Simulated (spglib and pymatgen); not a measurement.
**Ca2CuO3 in Immm**

Space group Immm (No. 71); a = 3.2550 Å, b = 3.7881 Å, c = 12.1354 Å, α = β = γ = 90.00°

| atom | site | symmetry | x | y | z |
|---|---|---|---|---|---|
| Ca | 4j | mm2 | 0.5000 | 0.0000 | 0.1492 |
| Cu | 2d | mmm | 0.0000 | 0.5000 | 0.0000 |
| O | 2a | mmm | 0.0000 | 0.0000 | 0.0000 |
| O | 4j | mm2 | 0.0000 | 0.5000 | 0.1600 |

In the conventional cell, repeated periodically, the Cu atom at (0.0000, 0.5000, 0.0000) of the first cell is removed; no atom relaxes.

Which space group has the crystal after this change?

Orthorhombic, point group mmm (order 8, from 8), Pearson symbol oP11. (No energy is implied.) Sites in one of the equivalent settings:

Space group Pmmm (No. 47); a = 3.2550 Å, b = 3.7881 Å, c = 12.1354 Å, α = 90.00°, β = 90.00°, γ = 90.00°

```
atom  site  symmetry       x       y       z
----  ----  --------  ------  ------  ------
Ca      2s       mm2  0.5000  0.0000  0.1492
Ca      2r       mm2  0.0000  0.5000  0.3508
O       1a       mmm  0.0000  0.0000  0.0000
O       2r       mm2  0.0000  0.5000  0.1600
O       2s       mm2  0.5000  0.0000  0.3400
Cu      1d       mmm  0.5000  0.0000  0.5000
O       1h       mmm  0.5000  0.5000  0.5000
```

Coordinates from mp-5869 of the Materials Project (computed, not measured). By spglib and pymatgen, symprec 0.01 Å.
